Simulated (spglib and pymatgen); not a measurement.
# HoVB₄ in Pbam

```cif
data_B16Ho4V4
_chemical_formula_sum 'Ho4 V4 B16'
_space_group_name_H-M_alt 'Pbam'
_space_group_IT_number 55
_space_group_name_Hall '-P 2 2ab'
_cell_length_a 5.98682
_cell_length_b 11.58932
_cell_length_c 3.42231
_cell_angle_alpha 90.000
_cell_angle_beta 90.000
_cell_angle_gamma 90.000
loop_
_space_group_symop_operation_xyz
  'x, y, z'
  '-x, -y, -z'
  '-x, -y, z'
  'x, y, -z'
  'x+1/2, -y+1/2, -z'
  '-x+1/2, y+1/2, z'
  '-x+1/2, y+1/2, -z'
  'x+1/2, -y+1/2, z'
loop_
_atom_site_label
_atom_site_type_symbol
_atom_site_symmetry_multiplicity
_atom_site_Wyckoff_symbol
_atom_site_fract_x
_atom_site_fract_y
_atom_site_fract_z
_atom_site_occupancy
Ho1 Ho 4 h 0.37568 0.15145 0.50000 1
V1 V 4 h 0.37260 0.41692 0.50000 1
B1 B 4 g 0.02307 0.19228 0.00000 1
B2 B 4 g 0.21343 0.31438 0.00000 1
B3 B 4 g 0.13575 0.46762 0.00000 1
B4 B 4 g 0.11501 0.04761 0.00000 1
```

Problem. Do the factor-group analysis of the Γ-point phonons.

Solution. Point group mmm, 24 atoms in the primitive cell, 72 modes. Γ = 12Ag + 12B1g + 6B2g + 6B3g + 6Au + 6B1u + 12B2u + 12B3u. Acoustic: B1u + B2u + B3u. IR active: 5B1u + 11B2u + 11B3u. Raman active: 12Ag + 12B1g + 6B2g + 6B3g. Silent: 6Au. (Labels as in phonopy's character tables, standard setting.)

Problem. Which tensor components does the point group allow?

Solution. 
```
Quantity                                                                                Value
------------------------  -------------------------------------------------------------------
Point group                                                                               mmm
Centre of inversion                                                                       yes
Chiral (Sohncke) group                                                                     no
Spontaneous polarisation                                                            forbidden
Dielectric tensor                                       3 independent; non-zero ε11, ε22, ε33
Piezoelectric tensor                                                                 all zero
Elastic tensor            9 independent; non-zero C11, C12, C13, C22, C23, C33, C44, C55, C66
```

(Cartesian frame: a along x, b in the xy plane; Voigt indices.)

Structure: Materials Project mp-973524, relaxed with DFT. (spglib and pymatgen; tolerance 0.01 Å.)
